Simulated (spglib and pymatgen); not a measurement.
**K₂PbO₂ structure problem**

This cell was written in a non-standard basis with a shifted origin.

```cif
data_K8O8Pb4
_chemical_formula_sum 'K8 O8 Pb4'
_space_group_name_H-M_alt 'P 1'
_space_group_IT_number 1
_cell_length_a 13.02790
_cell_length_b 13.89016
_cell_length_c 7.55164
_cell_angle_alpha 44.182
_cell_angle_beta 96.819
_cell_angle_gamma 58.432
loop_
_space_group_symop_operation_xyz
  'x, y, z'
loop_
_atom_site_label
_atom_site_type_symbol
_atom_site_fract_x
_atom_site_fract_y
_atom_site_fract_z
_atom_site_occupancy
K1 K 0.46778 0.92238 0.54995 1
K2 K 0.44108 0.28658 0.88385 1
K3 K 0.91408 0.16978 0.63215 1
K4 K 0.45748 0.25878 0.38205 1
K5 K 0.94268 0.10568 0.22145 1
K6 K 0.43078 0.62298 0.71595 1
K7 K 0.98448 0.37558 0.63375 1
K8 K 0.95588 0.43968 0.04445 1
O1 O 0.76638 0.08668 0.65505 1
O2 O 0.24628 0.98208 0.92275 1
O3 O 0.13218 0.45868 0.61085 1
O4 O 0.65228 0.56328 0.34315 1
O5 O 0.15928 0.71368 0.50235 1
O6 O 0.67468 0.56248 0.78615 1
O7 O 0.22388 0.98288 0.47975 1
O8 O 0.73928 0.83168 0.76355 1
Pb1 Pb 0.48798 0.86778 0.13745 1
Pb2 Pb 0.96458 0.73198 0.97125 1
Pb3 Pb 0.41058 0.67758 0.12845 1
Pb4 Pb 0.93398 0.81338 0.29465 1
```

### Question
Determine the space group and list the independent atoms.

### Answer
Triclinic, point group -1, Pearson symbol aP20; the primitive cell holds 20 atoms. Sites, in one of the equivalent choices of origin:

Space group P-1 (No. 2); a = 7.3273 Å, b = 7.5109 Å, c = 9.9760 Å, α = 84.72°, β = 69.93°, γ = 61.17°

```json
[
 {"atom": "K", "site": "2i", "symmetry": "1", "x": "0.2352", "y": "0.2730", "z": "0.4943"},
 {"atom": "K", "site": "2i", "symmetry": "1", "x": "0.0785", "y": "0.9281", "z": "0.1736"},
 {"atom": "K", "site": "2i", "symmetry": "1", "x": "0.0667", "y": "0.4518", "z": "0.1682"},
 {"atom": "K", "site": "2i", "symmetry": "1", "x": "0.6037", "y": "0.4315", "z": "0.1381"},
 {"atom": "Pb", "site": "2i", "symmetry": "1", "x": "0.4004", "y": "0.0609", "z": "0.8662"},
 {"atom": "Pb", "site": "2i", "symmetry": "1", "x": "0.2976", "y": "0.7177", "z": "0.4746"},
 {"atom": "O", "site": "2i", "symmetry": "1", "x": "0.4992", "y": "0.7978", "z": "0.0064"},
 {"atom": "O", "site": "2i", "symmetry": "1", "x": "0.1896", "y": "0.6004", "z": "0.3490"},
 {"atom": "O", "site": "2i", "symmetry": "1", "x": "0.0570", "y": "0.2176", "z": "0.9848"},
 {"atom": "O", "site": "2i", "symmetry": "1", "x": "0.3361", "y": "0.4810", "z": "0.6311"}
]
```

Coordinates from mp-556517 of the Materials Project (computed, not measured). Worked out with spglib and pymatgen to 0.01 Å.
